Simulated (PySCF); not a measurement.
Gas-phase reaction: Al₂H₆ + C₄H₁₀ (n-butane) + CH₂FCF₃ ⇌ 2 Al(CH₃)F₂ + 2 C₂H₆

Computed with PySCF and rigid-rotor harmonic-oscillator thermochemistry at 1 bar. † marks an energy on the PBE0/def2-TZVP geometry and frequencies; other levels use their own. 6-31G* has spherical d functions here. All species are closed-shell singlets. B3LYP is the form with VWN-RPA correlation. Al₂H₆, Al(CH₃)F₂: computed as isolated molecules; such fragments, hydroxides, amides, oligomers or adducts are transient or little studied in the gas.

| level | ΔH°(298 K), kJ |
|---|---|
| B3LYP/6-31G* | -865 |
| HF/6-31G* | [?] |
| PBE/def2-SVP | -780 |
| r2SCAN/def2-TZVP† | [?] |
| ωB97M-V/def2-TZVP† | -892 |

### Question
Some entries are withheld; supply them.

### Answer

- HF/6-31G*, ΔH°(298 K), kJ: -875
- r2SCAN/def2-TZVP†, ΔH°(298 K), kJ: -894
